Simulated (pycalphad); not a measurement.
An equivalent pycalphad script:

```python
from pycalphad import Database, equilibrium, calculate, variables as v
import numpy as np
db = Database('COST507.tdb')
comps = ['MG', 'ZN', 'CU', 'VA']
phases = ['BCC_B2', 'CUMG2', 'CUZN_GAMMA', 'FCC_A1', 'HCP_A3', 'HCP_ZN', 'LAVES_C14', 'LAVES_C15', 'LAVES_C36', 'LIQUID', 'MG2ZN11', 'MG2ZN3', 'MG7ZN3', 'MGZN', 'MGZN2']
eq = equilibrium(db, comps, phases, {v.X('ZN'): 0.0117, v.X('CU'): 0.1143, v.T: np.arange(1050, 349, -25), v.P: 101325, v.N: 1}, output=['HM', 'SM'])
```

CALPHAD calculation (pycalphad, COST 507 light-alloy database (1999)), 1 atm. The data set is of 1999 and partly superseded. Phase fractions are per mole of atoms. Kinetics are ignored, which matters at the lower temperatures.

Results at three of the temperatures:

```
T = 950.00 K, P = 101325 Pa, N = 1 mol of atoms
G = -49086 J/mol, H = 24169 J/mol, S = 77.11 J/(mol K)  (SER reference)
chemical potentials (J/mol): Mg -44579, Zn -100816, Cu -78254
phase             fraction      x(Mg)      x(Zn)      x(Cu)
LIQUID              1.0000     0.8740     0.0117     0.1143
```

```
T = 925.00 K, P = 101325 Pa, N = 1 mol of atoms
G = -47169 J/mol, H = 23323 J/mol, S = 76.21 J/(mol K)  (SER reference)
chemical potentials (J/mol): Mg -42708, Zn -98036, Cu -76073
phase             fraction      x(Mg)      x(Zn)      x(Cu)
LIQUID              1.0000     0.8740     0.0117     0.1143
```

```
T = 450.00 K, P = 101325 Pa, N = 1 mol of atoms
G = -19093 J/mol, H = 407 J/mol, S = 43.33 J/(mol K)  (SER reference)
chemical potentials (J/mol): Mg -15557, Zn -44609, Cu -43525
phase             fraction      x(Mg)      x(Zn)      x(Cu)
HCP_A3              0.6553     0.9991   0.000914   1.77e-06
CUMG2               0.3131     0.6667       none     0.3333
LAVES_C15           0.0315     0.3336     0.3519     0.3145
```

Changes of the phase set, refined by bisection:

| T (K) | phases above | phases below |
|---|---|---|
| 805.9 | LIQUID | HCP_A3 + LIQUID |
| 751.6 | HCP_A3 + LIQUID | CUMG2 + HCP_A3 + LIQUID |
| 713.5 | CUMG2 + HCP_A3 + LIQUID | CUMG2 + HCP_A3 + LAVES_C15 |

Database names, with the compositions (at.%) that they take in these runs: CUMG2: Mg 67 Cu 33; LAVES_C15: Zn 32-36 Mg 33 Cu 30-34. HCP_A3 is hcp. An entry "none" or "no" means that the model of the phase leaves that element out.
